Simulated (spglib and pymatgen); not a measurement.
Space group Immm (No. 71); a = 8.1718 Å, b = 10.1984 Å, c = 10.7112 Å, α = β = γ = 90.00°

```csv
atom,site,symmetry,x,y,z
Zn,4j,mm2,0.0000,0.5000,0.1556
Zn,2a,mmm,0.0000,0.0000,0.0000
H,16o,1,0.2496,0.1630,0.0726
H,8l,m..,0.0000,0.0796,0.2499
Br,4f,2mm,0.2255,0.5000,0.0000
Br,8l,m..,0.0000,0.3109,0.2934
O,8n,..m,0.1771,0.1529,0.0000
O,4i,mm2,0.0000,0.0000,0.1983
```

**Question.** What layers does a cut along (100) meet, and what is the surface unit cell?

**Answer.** Surface mesh 10.198 Å × 10.711 Å, angle 90.0°, area 109.24 Å². The stacking repeats (up to a lateral shift) every 4.086 Å. Layers (atoms within 0.1 Å grouped), per mesh:

```tsv
layer	height (Å)	atoms	gap to next (Å)
1	0.00	Br4 H4 O2 Zn3	1.45
2	1.45	O2	0.40
3	1.84	Br	0.20
4	2.04	H8	0.20
5	2.24	Br	0.40
6	2.64	O2	1.45
```

Coordinates from mp-643060 of the Materials Project (computed, not measured). (spglib and pymatgen; tolerance 0.01 Å.)
